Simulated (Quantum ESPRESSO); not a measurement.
# ErRh3C: parallel moments in the primitive cell

Wanted: the size of the moments of ErRh3C in the parallel state.

Program: Quantum ESPRESSO 7.5. Level of theory: PBE with U = 4.8 eV on Er f (atomic projectors); plane waves with SSSP 1.3 efficiency PBE potentials, no spin-orbit coupling. Results are calculated unless marked as measured.

Most raw output is cut from this account.

### Step 1. Set-up

It takes space group Pm-3m (No. 221, cubic). The conventional cell has a = 4.134 Å, b = 4.134 Å, c = 4.134 Å, α = 90.00°, β = 90.00°, γ = 90.00°. Nearest to Er lie 12 Rh at 2.92 Å. Nearest to Rh lie 2 C at 2.07 Å and 4 Er at 2.92 Å and 8 Rh at 2.92 Å. Nearest to C lie 6 Rh at 2.07 Å. Farther neighbours are not listed.

Coordinates:

```cif
data_structure
_symmetry_space_group_name_H-M 'P 1'
_symmetry_Int_Tables_number 1
_cell_length_a 4.1338
_cell_length_b 4.1338
_cell_length_c 4.1338
_cell_angle_alpha 90.000
_cell_angle_beta 90.000
_cell_angle_gamma 90.000
_cell_volume 70.64
loop_
_atom_site_label
_atom_site_type_symbol
_atom_site_fract_x
_atom_site_fract_y
_atom_site_fract_z
_atom_site_occupancy
Er1 Er 0.00000 0.00000 0.00000 1
Rh2 Rh 0.00000 0.50000 0.50000 1
Rh3 Rh 0.50000 0.50000 0.00000 1
Rh4 Rh 0.50000 0.00000 0.50000 1
C5 C 0.50000 0.50000 0.50000 1
```

The cell comes from Materials Project 2023-11-01, a database of computed structures, and need not be the stable phase.

### Step 2. Start 1: ferro +

The signs are those of the starting moments on the seeded atoms, the atoms that are given a moment.

File pw.in:

```
&CONTROL
  calculation = 'scf'
  prefix = 'pwscf'
  outdir = './tmp'
  pseudo_dir = './pseudo'
  disk_io = 'nowf'
/
&SYSTEM
  ibrav = 0
  celldm(1) = 8
  nat = 5
  ntyp = 3
  ecutwfc = 60
  ecutrho = 400
  nbnd = 51
  occupations = 'smearing'
  smearing = 'fd'
  degauss = 0.00734986
  nspin = 2
  starting_magnetization(1) = 0.1364
  starting_magnetization(2) = 0
  starting_magnetization(3) = 0
/
&ELECTRONS
  conv_thr = 1d-08
  electron_maxstep = 150
  mixing_beta = 0.3
/
ATOMIC_SPECIES
Er    167.2590 Er.paw.z_22.atompaw.wentzcovitch.v1.2.upf
Rh    102.9055 Rh_ONCV_PBE-1.0.oncvpsp.upf
C      12.0110 C.pbe-n-kjpaw_psl.1.0.0.UPF
CELL_PARAMETERS alat
   0.9764676805871    0.0000000000000    0.0000000000000
   0.0000000000000    0.9764676805871    0.0000000000000
   0.0000000000000    0.0000000000000    0.9764676805871
ATOMIC_POSITIONS crystal
Er      0.0000000000    0.0000000000    0.0000000000
Rh      0.0000000000    0.5000000000    0.5000000000
Rh      0.5000000000    0.5000000000    0.0000000000
Rh      0.5000000000    0.0000000000    0.5000000000
C       0.5000000000    0.5000000000    0.5000000000
K_POINTS automatic
8 8 8 0 0 0
HUBBARD {atomic}
U Er-4f 4.8000
```

Launch:

```console
OMP_NUM_THREADS=1 mpirun -n 4 pw.x -nk 4 -in pw.in > pw.out
```

The job ended after 1.7 min (4 MPI ranks of Intel Xeon 6975P-C (Granite Rapids), shared host; peak memory 1.2 GiB; 6.7 min of CPU time).

Spin moment in the atom's sphere by atom:

| atom | spin moment in the atom's sphere (μB) |
| --- | --- |
| Er1 | 2.98 |
| Rh2 | 0.00 |
| Rh3 | 0.00 |
| Rh4 | 0.00 |
| C5 | 0.00 |

This step gave:

```
smearing term TS       : 0.03692 eV
magnetization          : 3.001 μB
absolute magnetization : 3.034 μB
final state            : ferromagnetic
```

### Step 3. Run 2 (no spin polarisation)

pw.in: that of step 2 with these lines changed.

```diff
@@ -14,3 +14,3 @@
   ecutrho = 400
-  nbnd = 51
+  nbnd = 49
   occupations = 'smearing'
@@ -18,6 +18,2 @@
   degauss = 0.00734986
-  nspin = 2
-  starting_magnetization(1) = 0.1364
-  starting_magnetization(2) = 0
-  starting_magnetization(3) = 0
 /
```

It took 46 s on 4 MPI ranks; peak memory 1.1 GiB.

Numbers from this step:

```yaml
smearing_term_ts: 0.6335 eV
final_state: non-magnetic (no spin polarisation)
```

### Step 4. A faulty input

One input was spoiled on purpose, to see how the program answers.

pw.in: that of step 3 with these lines changed.

```diff
@@ -9,8 +9,7 @@
   ibrav = 0
-  celldm(1) = 8
   nat = 5
   ntyp = 3
-  ecutwfc = 60
+  ecutwfc = 12
   ecutrho = 400
-  nbnd = 49
+  nbnd = 51
   occupations = 'smearing'
@@ -18,2 +17,6 @@
   degauss = 0.00734986
+  nspin = 2
+  starting_magnetization(1) = 0.1364
+  starting_magnetization(2) = 0
+  starting_magnetization(3) = 0
 /
@@ -21,3 +24,3 @@
   conv_thr = 1d-08
-  electron_maxstep = 150
+  electron_maxstep = 100
   mixing_beta = 0.3
@@ -28,6 +31,6 @@
 C      12.0110 C.pbe-n-kjpaw_psl.1.0.0.UPF
-CELL_PARAMETERS alat
-   0.9764676805871    0.0000000000000    0.0000000000000
-   0.0000000000000    0.9764676805871    0.0000000000000
-   0.0000000000000    0.0000000000000    0.9764676805871
+CELL_PARAMETERS angstrom
+   4.1337955500    0.0000000000    0.0000000000
+   0.0000000000    4.1337955500    0.0000000000
+   0.0000000000    0.0000000000    4.1337955500
 ATOMIC_POSITIONS crystal
```

Run time: 60 s. Hardware: 4 MPI ranks; peak memory 0.79 GiB.

Convergence was reached, yet the input spoils the result.

The fault in the input: a cutoff far too low.

The two runs compared:

| quantity | this run | same start on sound input | difference |
| --- | --- | --- | --- |
| largest moment (μB) | 2.4463 | 2.9837 | -0.537 |
| magnetization (μB) | 2.861 | 3.001 | -0.140 |
| absolute magnetization (μB) | 2.891 | 3.034 | -0.143 |

One result that differs is the largest moment, 2.45 μB against 2.98 μB.

### Step 5. The states side by side

An order is kept where moments of 0.15 μB or more survive with the typed signs; meshes match where a doubled cell samples the same k points as the first cell.

Orders:

| start | final state | typed order kept | energy over the lowest (meV a seeded atom) | largest site moment (μB) | net moment (μB a cell of the first run) | mesh matched | CPU time (s) |
| --- | --- | --- | --- | --- | --- | --- | --- |
| ferro + | ferromagnetic | yes | 0 | 2.984 | 3.001 | yes | 401.3 |
| no spin polarisation | non-magnetic | - | 5768 | 0 | 0 | yes | 182.6 |

### Step 6. Occupations of the corrected shells in the lowest state

Occupations of the Hubbard shells:

| block | type | shell | spin | electrons | occupation numbers |
| --- | --- | --- | --- | --- | --- |
| 1 | Er | 4f | up | 7.002 | 1.000 1.000 1.000 1.000 1.000 1.000 1.000 |
| 1 | Er | 4f | down | 4.06 | 0.020 0.020 0.020 1.000 1.000 1.000 1.000 |

### Step 7. What came out

```
state found                              : ferromagnetic (from ferro +)
largest site moment                      : 2.98 μB
state without moments (under the same U) : 5768 meV a seeded atom higher
```

In words: Under a U the spinless run pays the Hubbard penalty of a partly filled shell, so its energy overstates what forming the moments gains. No opposed start was run, so this says nothing of the order that the crystal takes. Open 4f shells have many stationary orbital fillings, so the state need not be the lowest, and spin-only moments miss the orbital part. Energies are free energies at an electronic temperature of 1160 K, which lowers moments and differences where the moments are itinerant. In another run degenerate orbitals of a corrected shell are partly filled, so under the U its energy may be too high.

[Logs and program files are shortened in this print: banners, set-up blocks, solver, clock and traceback lines can be left out without a mark of their own.]

[Logs are printed without paths, hosts, clocks, repeated set-up lines and the standing remarks that a program may print on its own settings, such as how far it seeks lower states.]

[Hosts, paths, dates, database ids (printed as entryN), source tags and the programs' standing remarks are cut or masked in the printed files.]

[Where a cell is said to come from a database of computed structures, the database is the Materials Project.]
